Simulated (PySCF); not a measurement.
Br$_{4}$Ge, charge -1, doublet, geometry from GFN2-xTB (a state made from the parent by changing its charge; the spin is typed, not shown lowest). Base run: PySCF with TPSS/6-31G**.

Input for PySCF:
```python
from pyscf import gto, scf, dft

mol = gto.Mole()
mol.atom = '''
    Br    2.11959711   -1.33425393    1.19026369
    Ge    0.24261362    0.09566994   -0.05706892
    Br   -1.08687086   -1.65327792   -1.23726846
    Br   -1.30450441    0.71028586    1.79978100
    Br    0.04995999    2.18977633   -1.70059893
'''
mol.basis = '6-31g**'
mol.charge = -1
mol.spin = 1
mol.verbose = 5
mol.build()

mf = dft.UKS(mol)
mf.xc = 'tpss'
mf.kernel()
```

The base run was repeated with changes; each row names its change, and settings that it needs were set with it.

| change | ΔE vs base (mEh) | fitting functions |
|---|---|---|
| base | 0.000 | - |
| auxbasis = cc-pvtz-jkfit | -0.497 | 1035 |
| auxbasis = even-tempered beta=3.0 | -43.981 | 960 |
| auxbasis = def2-universal-jfit | -0.942 | 290 |
| auxbasis = autoaux | -0.265 | 1601 |
| auxbasis = def2-svp-ri | -45984.5 | 635 |
| auxbasis = cc-pvdz-jkfit | -0.571 | 855 |
| auxbasis = even-tempered beta=2.0 | -0.495 | 1498 |
| auxbasis = cc-pvtz-ri | -48083.7 | 830 |
| auxbasis = def2-universal-jkfit | -0.101 | 1330 |

A fitting set is made for a task (jfit for Coulomb, jkfit for Coulomb and exchange, ri for correlation) and for a family of orbital bases.

Open shells are given as the SCF converged; they aren't shown to be the lowest states, and a large step between rows can be another state.
